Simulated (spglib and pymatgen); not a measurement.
# TeRh in P6₃/mmc

Space group P6₃/mmc (No. 194); a = 4.0271 Å, b = 4.0271 Å, c = 5.6937 Å, α = 90.00°, β = 90.00°, γ = 120.00°

```json
[
 {"atom": "Te", "site": "2c", "symmetry": "-6m2", "x": "0.3333", "y": "0.6667", "z": "0.2500"},
 {"atom": "Rh", "site": "2a", "symmetry": "-3m.", "x": "0.0000", "y": "0.0000", "z": "0.0000"}
]
```

Q: Describe the stacking of atomic layers parallel to (110) and the surface mesh of an ideal cut.

A: Surface mesh 5.694 Å × 6.975 Å, angle 90.0°, area 39.71 Å². The stacking repeats (up to a lateral shift) every 2.014 Å. Layers (atoms within 0.1 Å grouped), per mesh:

```tsv
layer	height (Å)	atoms	gap to next (Å)
1	0.00	Te2 Rh2	2.01
```

The structure is the DFT-relaxed one (GGA, GGA+U or r2SCAN) of Materials Project entry mp-1628. Analysis: spglib and pymatgen, 0.01 Å.
